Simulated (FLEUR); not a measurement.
# Magnetic state of NdTl from several starts, part 2 of 3

Wanted: the moments of NdTl and the energy of each order that was tried.

FLEUR MaX-R8.1; PBE with U = 6 eV on Nd f; all-electron FLAPW, Dirac cores, scalar-relativistic bands.

So far, largest spin moment in the muffin-tin sphere (μB): step 2 (order 1, typed as ferro +) 3.15.

### 3. Start 2: antiferro q=(0,0,1/2) +-

An opposed order shows whether neighbours prefer unlike signs.

This order needs a doubled cell of 4 atoms. The mesh is halved along the doubled vector, so that both cells sample the same points. The k list default-1 (kpts.xml, not shown) is a Γ-centred 6×6×3 mesh.

File inp.xml:

```
<?xml version="1.0" encoding="UTF-8" standalone="no"?>
<fleurInput fleurInputVersion="0.39">
   <comment>
      NdTl
   </comment>
   <calculationSetup>
      <cutoffs Kmax="3.6" Gmax="10.8" GmaxXC="10.8" numbands="0"/>
      <scfLoop itmax="130" minDistance="0.0001" maxIterBroyd="15" imix="Anderson" alpha="0.05" precondParam="0.0" spinf="2.0" sdNocoIR="T"/>
      <coreElectrons ctail="T" frcor="F" kcrel="0" coretail_lmax="0"/>
      <xcFunctional name="pbe" relativisticCorrections="F"/>
      <magnetism jspins="2"/>
      <soc l_soc="F" theta="0.0" phi="0.0" spav="F"/>
      <expertModes spex="0" secvar="F"/>
      <geometryOptimization l_f="F" forcealpha="1.0" forcemix="BFGS" epsdisp="0.00001" epsforce="0.00001"/>
      <ldaU l_linMix="F" mixParam="0.05" spinf="1.0"/>
   </calculationSetup>
   <cell>
      <bzIntegration valenceElectrons="54.0" mode="hist" fermiSmearingEnergy="0.00293995">
         <kPointListSelection listName="default-1"/>
         <xi:include xmlns:xi="http://www.w3.org/2001/XInclude" href="kpts.xml"> </xi:include>
      </bzIntegration>
      <xi:include xmlns:xi="http://www.w3.org/2001/XInclude" href="sym.xml"> </xi:include>
      <bulkLattice scale="1.0">
         <bravaisMatrix>
            <row-1>    7.2716661274607990     0.0000000000000000     0.0000000000000000</row-1>
            <row-2>    0.0000000000000000     7.2716661274607990     0.0000000000000000</row-2>
            <row-3>    0.0000000000000000     0.0000000000000000    14.5433322549215980</row-3>
         </bravaisMatrix>
      </bulkLattice>
   </cell>
   <atomSpecies>
      <species name="Neodymium 3.000" element="Nd" atomicNumber="60">
         <mtSphere radius="2.8" gridPoints="925" logIncrement="0.014"/>
         <atomicCutoffs lmax="10" lnonsphr="8"/>
         <electronConfig flipSpins="F">
            <coreConfig>(1s1/2) (2s1/2) (2p1/2) (2p3/2) (3s1/2) (3p1/2) (3p3/2) (4s1/2) (3d3/2) (3d5/2) (4p1/2) (4p3/2) (4d3/2) (4d5/2)</coreConfig>
            <valenceConfig>(5s1/2) (5p1/2) (5p3/2) (6s1/2) (4f5/2) (4f7/2)</valenceConfig>
            <stateOccupation state="(4f5/2)" spinUp="1.2142857142857" spinDown="0.5"/>
            <stateOccupation state="(4f7/2)" spinUp="2.2857142857143" spinDown="0.0"/>
         </electronConfig>
         <energyParameters s="6" p="6" d="5" f="4"/>
         <ldaU l="3" U="6.0" J="0.0" l_amf="F"/>
         <lo type="SCLO" l="0" n="5" eDeriv="0"/>
         <lo type="SCLO" l="1" n="5" eDeriv="0"/>
      </species>
      <species name="Neodymium -3.000" element="Nd" atomicNumber="60">
         <mtSphere radius="2.8" gridPoints="925" logIncrement="0.014"/>
         <atomicCutoffs lmax="10" lnonsphr="8"/>
         <electronConfig flipSpins="F">
            <coreConfig>(1s1/2) (2s1/2) (2p1/2) (2p3/2) (3s1/2) (3p1/2) (3p3/2) (4s1/2) (3d3/2) (3d5/2) (4p1/2) (4p3/2) (4d3/2) (4d5/2)</coreConfig>
            <valenceConfig>(5s1/2) (5p1/2) (5p3/2) (6s1/2) (4f5/2) (4f7/2)</valenceConfig>
            <stateOccupation state="(4f5/2)" spinUp="0.5" spinDown="1.2142857142857"/>
            <stateOccupation state="(4f7/2)" spinUp="0.0" spinDown="2.2857142857143"/>
         </electronConfig>
         <energyParameters s="6" p="6" d="5" f="4"/>
         <ldaU l="3" U="6.0" J="0.0" l_amf="F"/>
         <lo type="SCLO" l="0" n="5" eDeriv="0"/>
         <lo type="SCLO" l="1" n="5" eDeriv="0"/>
      </species>
      <species name="Thallium (Tl)" element="Tl" atomicNumber="81">
         <mtSphere radius="2.8" gridPoints="925" logIncrement="0.015"/>
         <atomicCutoffs lmax="10" lnonsphr="8"/>
         <electronConfig flipSpins="F">
            <coreConfig>(1s1/2) (2s1/2) (2p1/2) (2p3/2) (3s1/2) (3p1/2) (3p3/2) (4s1/2) (3d3/2) (3d5/2) (4p1/2) (4p3/2) (5s1/2) (4d3/2) (4d5/2) (4f5/2) (4f7/2) (5p1/2) (5p3/2)</coreConfig>
            <valenceConfig>(6s1/2) (5d3/2) (5d5/2) (6p1/2) (6p3/2)</valenceConfig>
            <stateOccupation state="(6p1/2)" spinUp="0.166667" spinDown="0.166667"/>
            <stateOccupation state="(6p3/2)" spinUp="0.333333" spinDown="0.333333"/>
         </electronConfig>
         <energyParameters s="6" p="6" d="6" f="5"/>
         <lo type="SCLO" l="2" n="5" eDeriv="0"/>
      </species>
   </atomSpecies>
   <atomGroups>
      <atomGroup species="Neodymium 3.000">
         <relPos label="                   1">.0000000000 .0000000000 .0000000000</relPos>
         <force calculate="T" relaxXYZ="TTT"/>
      </atomGroup>
      <atomGroup species="Neodymium -3.000">
         <relPos label="                   2">.0000000000 .0000000000 1.000/2.000</relPos>
         <force calculate="T" relaxXYZ="TTT"/>
      </atomGroup>
      <atomGroup species="Thallium (Tl)">
         <relPos label="                   3">1.000/2.000 1.000/2.000 1.000/4.000</relPos>
         <relPos label="                   4">1.000/2.000 1.000/2.000 -1.000/4.000</relPos>
         <force calculate="T" relaxXYZ="TTT"/>
      </atomGroup>
   </atomGroups>
   <output dos="F" band="F" slice="F">
      <bandDOS minEnergy="-.5*Htr" maxEnergy="0.5*Htr" sigma="0.015" storeEVData="T"/>
      <plotting iplot="0" polar="F">
         <plot TwoD="T" vec1="  1.0  0.0  0.0" vec2="  0.0  1.0  0.0" vec3="  0.0  0.0  1.0" zero="  0.0  0.0  0.0" file="plot"/>
      </plotting>
      <moessbauerParams electricFieldGradient="F" isomerShift="F" coreHyperfine="F" valenceHyperfine="F"/>
   </output>
</fleurInput>
```

File crystal.txt:

```
NdTl
&input film=F cartesian=F /
3.84800000000  0.00000000000  0.00000000000
0.00000000000  3.84800000000  0.00000000000
0.00000000000  0.00000000000  7.69600000000
1.8897261246
1.0 1.0 1.0

4
60 0.00000000000  0.00000000000  0.00000000000 : 3.000
60 0.00000000000  0.00000000000  0.50000000000 : -3.000
81 0.50000000000  0.50000000000  0.25000000000
81 0.50000000000  0.50000000000  0.75000000000

&kpt div1=6 div2=6 div3=3 gamma=T /
```

The run is started by

```sh
OMP_NUM_THREADS=1 inpgen -f crystal.txt > inpgen.log  # inp.xml is then edited as shown
OMP_NUM_THREADS=1 mpirun -n 4 fleur_MPI > fleur.log
```

Output:

```text
[banner, memory and clock lines left out]
Welcome to FLEUR        (www.flapw.de)
      MaX-Release 8.1          (www.max-centre.eu)

 ========== k-point set info ==========
 Selected k-point list: default-1
 k-point list type: mesh
 6 x 6 x 3
 Number of k points: 20

 ------------Calculation Setup---------------------------
 Number of PE/node        :            4
 Number of OMP-threads    :            1
 k-points in parallel     :            4
 pe's per k-point         :            1
 No of k-point loops      :            5
 Eigenvalue solver        :       lapack
 Number of basis functions:          665
 Approximate size of matrices (H+S) per k-point:         0.007 GB
 Iteration:     1   Distance:      31.35061695 me/bohr^3
 Iteration:     2   Distance:      29.42258662 me/bohr^3
 Iteration:     3   Distance:      25.00271777 me/bohr^3
 Iteration:     4   Distance:      56.60879489 me/bohr^3
 Iteration:     5   Distance:      59.29051327 me/bohr^3
 Iteration:     6   Distance:      64.02445338 me/bohr^3
 Iteration:     7   Distance:       4.51094096 me/bohr^3
 Iteration:     8   Distance:       3.94360214 me/bohr^3
 Iteration:     9   Distance:       1.90749994 me/bohr^3
 Iteration:    10   Distance:       1.77204199 me/bohr^3
[... 13 iterations left out ...]
 Iteration:    24   Distance:       0.00418566 me/bohr^3
 Iteration:    25   Distance:       0.00398505 me/bohr^3
 Iteration:    26   Distance:       0.00279409 me/bohr^3
 Iteration:    27   Distance:       0.00172743 me/bohr^3
 Iteration:    28   Distance:       0.00058476 me/bohr^3
 Iteration:    29   Distance:       0.00028282 me/bohr^3
 Iteration:    30   Distance:       0.00027330 me/bohr^3
 Iteration:    31   Distance:       0.00023825 me/bohr^3
 Iteration:    32   Distance:       0.00014325 me/bohr^3
 Iteration:    33   Distance:       0.00007661 me/bohr^3

 ********************************************************************
 Run finished successfully
 Stop message:
   all done
 ********************************************************************

--- out.xml (last complete iteration) ---
<iteration numberForCurrentRun="   33" overallNumber="   33">
         [... left out ...]
         <bandgap value="0.0000019462" units="eV"/>
         <sumValenceSingleParticleEnergies value="-6.3173753382" units="Htr"/>
         <FermiEnergy value="0.3433568897" units="Htr"/>
         <valenceDensity>
            <mtCharges spin="1">
               <mtCharge atomType="1" total="7.4912273" s="1.0564316" p="2.9136738" d="0.5308334" f="2.9890710"/>
               <mtCharge atomType="2" total="4.3042905" s="1.0471609" p="2.8951901" d="0.3375865" f="0.0231418"/>
               <mtCharge atomType="3" total="5.9097498" s="0.6141083" p="0.4231681" d="4.8660030" f="0.0050789"/>
            </mtCharges>
            <mtCharges spin="2">
               <mtCharge atomType="1" total="4.3042888" s="1.0471610" p="2.8951893" d="0.3375856" f="0.0231416"/>
               <mtCharge atomType="2" total="7.4912198" s="1.0564311" p="2.9136745" d="0.5308251" f="2.9890714"/>
               <mtCharge atomType="3" total="5.9097503" s="0.6141084" p="0.4231688" d="4.8660028" f="0.0050788"/>
            </mtCharges>
            <spinDependentCharge spin="1" total="27.0000085" interstitial="3.3849912" mtSpheres="23.6150173"/>
            <spinDependentCharge spin="2" total="26.9999915" interstitial="3.3849822" mtSpheres="23.6150092"/>
            <totalCharge value="54.0000000000"/>
         </valenceDensity>
         [... left out ...]
         <magneticMomentsInMTSpheres units="muBohr">
            <globalMagMoment atomType="1" vec="0.00000   0.00000   3.18694"/>
            <localMagMoment atomType="1" vec="0.00000   0.00000   3.18694"/>
            <globalMagMoment atomType="2" vec="0.00000   0.00000  -3.18693"/>
            <localMagMoment atomType="2" vec="0.00000   0.00000  -3.18693"/>
            <globalMagMoment atomType="3" vec="0.00000   0.00000   0.00000"/>
            <localMagMoment atomType="3" vec="0.00000   0.00000   0.00000"/>
         </magneticMomentsInMTSpheres>
         [... left out ...]
         <totalEnergy value="   -59837.9659038660" units="Htr">
            <sumOfEigenvalues value="   -36911.9510218118">
               <coreElectrons value="-36905.6336464737"/>
               <valenceElectrons value="-6.3173753382"/>
            </sumOfEigenvalues>
            <densityCoulombPotentialIntegral value="-103140.5130707323"/>
            <densityEffectivePotentialIntegral value="-104723.7042110504"/>
            <chargeDenXCDenIntegral value="-1210.4454818013"/>
            <FockExchangeEnergyValence value="0.0000000000"/>
            <FockExchangeEnergyCore value="0.0000000000"/>
         [... left out ...]
            <dftUCorrection value="-0.6478616015"/>
            <tkbTimesEntropy value="0.0025291967"/>
            <freeEnergy value="-59837.9684330627"/>
            <extrapolationTo0K value="-59837.9671684643"/>
         </totalEnergy>
         [... left out ...]
         <ldaUDensityMatrixConvergence>
            <distance spin="1" distance="0.000001"/>
            <distance spin="2" distance="0.000002"/>
         </ldaUDensityMatrixConvergence>
         <densityConvergence units="me/bohr^3">
            <chargeDensity spin="1" distance="0.0000457807"/>
            <chargeDensity spin="2" distance="0.0000469829"/>
            <overallChargeDensity distance="0.0000523198"/>
            <spinDensity distance="0.0000766106"/>
         </densityConvergence>
      </iteration>
```

The job ended after 53 s (4 MPI ranks of Intel Xeon 6975P-C (Granite Rapids), shared host; peak memory 0.39 GiB).

Spin moment in the muffin-tin sphere by atom:

| atom | spin moment in the muffin-tin sphere (μB) |
| --- | --- |
| Nd1 | 3.19 |
| Nd2 | -3.19 |
| Tl3 | 0.00 |
| Tl4 | 0.00 |

This step gave:

```yaml
free_energy: -1628274.0712 eV
program_s_band_gap_on_this_mesh_in_a_metal_only_a_level_spacing: 1.95e-6 eV
magnetization: 0 μB
final_state: antiferromagnetic
```

It lies 6.34 meV a seeded atom under the first start, and its largest moment is 3.19 μB against 3.15 μB.

### 4. Start 3: antiferro q=(1/2,1/2,1/2) +-

An opposed order shows whether neighbours prefer unlike signs.

The cell is doubled to 4 atoms to hold this order. The mesh is halved along the doubled vector, so that both cells sample the same points. The k list default-1 (kpts.xml, not shown) is a Γ-centred 3×6×6 mesh.

Changes to inp.xml since step 3:

```diff
@@ -24,5 +24,5 @@
          <bravaisMatrix>
-            <row-1>    7.2716661274607990     0.0000000000000000     0.0000000000000000</row-1>
-            <row-2>    0.0000000000000000     7.2716661274607990     0.0000000000000000</row-2>
-            <row-3>    0.0000000000000000     0.0000000000000000    14.5433322549215980</row-3>
+            <row-1>   14.5433322549215980     0.0000000000000000     0.0000000000000000</row-1>
+            <row-2>    7.2716661274607990     7.2716661274607990     0.0000000000000000</row-2>
+            <row-3>    7.2716661274607990     0.0000000000000000     7.2716661274607990</row-3>
          </bravaisMatrix>
@@ -78,3 +78,3 @@
       <atomGroup species="Neodymium -3.000">
-         <relPos label="                   2">.0000000000 .0000000000 1.000/2.000</relPos>
+         <relPos label="                   2">1.000/2.000 .0000000000 .0000000000</relPos>
          <force calculate="T" relaxXYZ="TTT"/>
@@ -82,4 +82,4 @@
       <atomGroup species="Thallium (Tl)">
-         <relPos label="                   3">1.000/2.000 1.000/2.000 1.000/4.000</relPos>
-         <relPos label="                   4">1.000/2.000 1.000/2.000 -1.000/4.000</relPos>
+         <relPos label="                   3">-1.000/4.000 1.000/2.000 1.000/2.000</relPos>
+         <relPos label="                   4">1.000/4.000 1.000/2.000 1.000/2.000</relPos>
          <force calculate="T" relaxXYZ="TTT"/>
```

File crystal.txt:

```
NdTl
&input film=F cartesian=F /
7.69600000000  0.00000000000  0.00000000000
3.84800000000  3.84800000000  0.00000000000
3.84800000000  0.00000000000  3.84800000000
1.8897261246
1.0 1.0 1.0

4
60 0.00000000000  0.00000000000  0.00000000000 : 3.000
60 0.50000000000  0.00000000000  0.00000000000 : -3.000
81 0.75000000000  0.50000000000  0.50000000000
81 0.25000000000  0.50000000000  0.50000000000

&kpt div1=3 div2=6 div3=6 gamma=T /
```

Output:

```text
[banner, memory and clock lines left out]
Welcome to FLEUR        (www.flapw.de)
      MaX-Release 8.1          (www.max-centre.eu)

 ========== k-point set info ==========
 Selected k-point list: default-1
 k-point list type: mesh
 3 x 6 x 6
 Number of k points: 20

 [... set-up left out ...]
 Iteration:     1   Distance:      31.35759259 me/bohr^3
 Iteration:     2   Distance:      29.42317216 me/bohr^3
 Iteration:     3   Distance:      25.12799169 me/bohr^3
 Iteration:     4   Distance:      56.67508420 me/bohr^3
 Iteration:     5   Distance:      59.21491650 me/bohr^3
[...]
[... left out ...]
            <freeEnergy value="-59837.9674286394"/>
            <extrapolationTo0K value="-59837.9660818622"/>
         </totalEnergy>
         [... left out ...]
         <ldaUDensityMatrixConvergence>
            <distance spin="1" distance="0.000004"/>
            <distance spin="2" distance="0.000003"/>
         </ldaUDensityMatrixConvergence>
         <densityConvergence units="me/bohr^3">
            <chargeDensity spin="1" distance="0.0000188190"/>
            <chargeDensity spin="2" distance="0.0000184044"/>
            <overallChargeDensity distance="0.0000254653"/>
            <spinDensity distance="0.0000271528"/>
         </densityConvergence>
      </iteration>
```

The job ended after 55 s (4 MPI ranks; peak memory 0.39 GiB; 3.6 min of CPU time).

Spin moment in the muffin-tin sphere by atom:

```csv
atom,spin moment in the muffin-tin sphere (μB)
Nd1,3.08
Nd2,-3.08
Tl3,0.00
Tl4,0.00
```

This step gave:

- free energy: -1628274.0439 eV
- program's band gap on this mesh (in a metal only a level spacing): 1.66e-5 eV
- magnetization: 0 μB
- final state: antiferromagnetic

It lies 7.33 meV a seeded atom over the first start, and its largest moment is 3.08 μB against 3.15 μB.

### 5. Energies of the orders

Free energies are divided by the number of seeded atoms, so that cells of unlike size compare. Wavevectors q in the names are fractions of the primitive cell's reciprocal vectors.

Orders:

```
                       start        final state  typed order kept  energy over the lowest (meV a seeded atom)  largest sphere moment (μB)  net moment (μB a primitive cell)  mesh matched  CPU time (s)
                     ferro +      ferromagnetic               yes                                        6.34                       3.145                             3.304           yes         72.83
    antiferro q=(0,0,1/2) +-  antiferromagnetic               yes                                           0                       3.187                                 0           yes           209
antiferro q=(1/2,1/2,1/2) +-  antiferromagnetic               yes                                       13.67                        3.08                                 0           yes         217.5
```

[end of part 2 of 3]

[Logs and program files are shortened in this print: banners, set-up blocks, solver, clock and traceback lines can be left out without a mark of their own.]

[Logs are printed without paths, hosts, clocks, repeated set-up lines and the standing remarks that a program may print on its own settings, such as how far it seeks lower states.]

[Hosts, paths, dates, database ids (printed as entryN), source tags and the programs' standing remarks are cut or masked in the printed files.]

[Where a cell is said to come from a database of computed structures, the database is the Materials Project.]
